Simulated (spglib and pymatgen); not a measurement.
## YB$_{6}$ in Pm-3m

Space group Pm-3m (No. 221); a = 4.0898 Å, b = 4.0898 Å, c = 4.0898 Å, α = 90.00°, β = 90.00°, γ = 90.00°

| atom | site | symmetry | x | y | z |
|---|---|---|---|---|---|
| Y | 1a | m-3m | 0.0000 | 0.0000 | 0.0000 |
| B | 6f | 4m.m | 0.1989 | 0.5000 | 0.5000 |

Task: Describe the stacking of atomic layers parallel to (001) and the surface mesh of an ideal cut.

Result: Surface mesh 4.090 Å × 4.090 Å, angle 90.0°, area 16.73 Å². The stacking repeats (up to a lateral shift) every 4.090 Å. Layers (atoms within 0.1 Å grouped), per mesh:

```csv
layer,height (Å),atoms,gap to next (Å)
1,0.00,B,0.81
2,0.81,Y,0.81
3,1.63,B,1.23
4,2.86,B4,1.23
```

The structure is the DFT-relaxed one (GGA, GGA+U or r2SCAN) of Materials Project entry mp-2203. Analysis: spglib and pymatgen, 0.01 Å.
